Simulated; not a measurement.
Input for the program: R-PBE0/def2-TZVPP on C3H6OSi (SMILES CC#C[SiH2]O).

Input for the program:
```yaml
crystal:
  periodic: [false, false, false]
  atoms:
    - {symbol: C, position_ang: [2.41681311, 0.31818602, -0.32959243]}
    - {symbol: C, position_ang: [1.02519695, 0.01002159, -0.05419124]}
    - {symbol: C, position_ang: [-0.13239692, -0.25021822, 0.18007930]}
    - {symbol: Si, position_ang: [-1.87730632, -0.64101298, 0.51607670]}
    - {symbol: O, position_ang: [-2.71427336, 0.68923276, 1.01919699]}
    - {symbol: H, position_ang: [3.07834344, -0.27015069, 0.30982708]}
    - {symbol: H, position_ang: [2.62367062, 1.37476632, -0.14629050]}
    - {symbol: H, position_ang: [2.66753676, 0.09952493, -1.36970171]}
    - {symbol: H, position_ang: [-1.98471392, -1.61452400, 1.61776142]}
    - {symbol: H, position_ang: [-2.45972890, -1.20629576, -0.72298764]}
    - {symbol: H, position_ang: [-2.64314144, 1.49047001, 0.49460164]}
basis:
  gaussian:
    orbitals: def2-TZVPP
hamiltonian:
  xc: {name: PBE0}
scf: {lower_state_search: off}
```

Program output:

```
WARN dft: RAYON_NUM_THREADS=4 ignored (pool sized by the plan → 4); use --threads N
Functional definition: PBE0
these checks for a lower state are left out or cut short: stability, starts, cluster_reference, orbital_swaps, neighbouring_geometries, increment
integrals: 0.16 GiB planned
1336 factors; their error is unknown
mean field: 1.46 GiB planned
mean field evaluation 1: about -13116.5596 eV, gradient 7.0e1 eV
mean field evaluation 2: about -13110.4109 eV, gradient 9.0e1 eV
mean field evaluation 4: about -13126.1092 eV, gradient 5.1e0 eV
mean field evaluation 8: about -13126.1655 eV, gradient 1.2e-1 eV
mean field evaluation 16: about -13126.1883 eV, gradient 5.1e-5 eV
mean field -13126.18833977 eV, -482.3785242366 hartree, gradient 5.7e-6 eV, S^2 0.000000; 0 other end points of the search recorded, 0 dependent functions left out
reference -13126.18837387 eV, -482.3785254898 hartree; 23, 23 occupied and 227, 227 virtual orbitals, 1336 factors
Total energy: -13126.18837387 eV, -482.3785254898 hartree
Checks for a lower state left out: stability, starts, cluster_reference, orbital_swaps, neighbouring_geometries, increment
```

Self-consistency was reached.

Cost: roughly 6 core-seconds.
